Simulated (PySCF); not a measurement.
Gas-phase reaction: 3 InI + 3 ICl ⇌ 2 InI3 + InCl3

Method: PySCF energies plus ideal-gas RRHO corrections (1 bar). † marks an energy on the PBE0/def2-TZVP geometry and frequencies. MP2 and CCSD(T) freeze the core. All species are closed-shell singlets. I, In: scalar-relativistic def2 core potential, no spin-orbit coupling. MP2 isn't extrapolated to the basis-set limit. CCSD(T) isn't extrapolated to the basis-set limit.

MP2/def2-SVP† gives ΔH°(298 K) = -893 kJ.

Question: What do CCSD(T)/def2-SVP†, BLYP/def2-TZVP†, PBE0/def2-QZVP† give?

Answer: CCSD(T)/def2-SVP†: -802 kJ; BLYP/def2-TZVP†: -527 kJ; PBE0/def2-QZVP†: -700 kJ. For scale, ΔH°(298 K) is -893 kJ at this level, -735 kJ at ωB97M-V/def2-TZVP†, and runs from -893 to -496 kJ over the 18 levels computed.
